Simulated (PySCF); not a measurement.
Gas-phase reaction: 4 SiF3 + NO2 = SiO2 + 3 SiF4 + N

Energies from PySCF, thermal terms from the rigid-rotor harmonic-oscillator model, ideal gas at 1 bar. 'Table' is the NASA 1993 thermochemical table (part measured, part estimated). After a fit of one offset per element over all species, the range-separated, M06-2X, PBE0/def2-QZVP and CCSD(T)/def2-TZVPP enthalpies, where run, lie to one side of the table for SiF3 (+99 kJ/mol), SiO2 (+35 kJ/mol): a fault of the table's entry, another state or a shared error of the levels is possible; this was not checked at source. † marks an energy on the PBE0/def2-TZVP geometry and frequencies; other levels use their own. MP2 and CCSD(T) freeze the core. 6-31G* has spherical d functions here. Open shells (unrestricted): SiF3 (multiplicity 2), NO2 (multiplicity 2), N (multiplicity 4); the rest are closed-shell singlets. B3LYP is the form with VWN-RPA correlation. For this reaction the table lies outside the span of B3LYP, CCSD(T), M06-2X, MP2, PBE0, r2SCAN, ωB97M-V, ωB97X-V in their largest bases here; which side is off was not settled. MP2 isn't extrapolated to the basis-set limit; its ΔH°(298 K) is -640.6 kJ in def2-SVP and -694.5 kJ in def2-TZVPP. CCSD(T) isn't extrapolated to the basis-set limit; its ΔH°(298 K) is -648.4 kJ in def2-SVP and -705.0 kJ in def2-TZVPP. The harmonic model lacks anharmonicity and excited electronic states, which grow with temperature; levels with a mode under 35 cm⁻¹ are left out. The table's entry may be an old estimate for SiF3, SiO2 (not checked at source). Warning, large T1 diagnostic: SiO2 (CCSD(T)/def2-SVP†, CCSD(T)/def2-TZVPP†).

```
level                ΔH°(298 K), kJ  minus table  ΔG°(600 K), kJ
-------------------  --------------  -----------  --------------
table                        -370.5            -          -288.4
B3LYP/6-31G*                 -564.1       -193.6          -484.4
B3LYP/def2-TZVP†             -578.8       -208.3          -499.2
CCSD(T)/def2-SVP†            -648.4       -277.9          -568.8
CCSD(T)/def2-TZVPP†          -705.0       -334.5          -625.4
HF/def2-TZVP†                -764.4       -393.9          -684.8
M06-2X/def2-TZVP†            -642.7       -272.2          -563.1
MP2/def2-SVP†                -640.6       -270.1          -561.1
MP2/def2-TZVPP†              -694.5       -324.0          -615.0
PBE/def2-TZVP†               -466.0        -95.5          -386.4
ωB97X-V/def2-TZVP†           -617.1       -246.6          -537.5
```
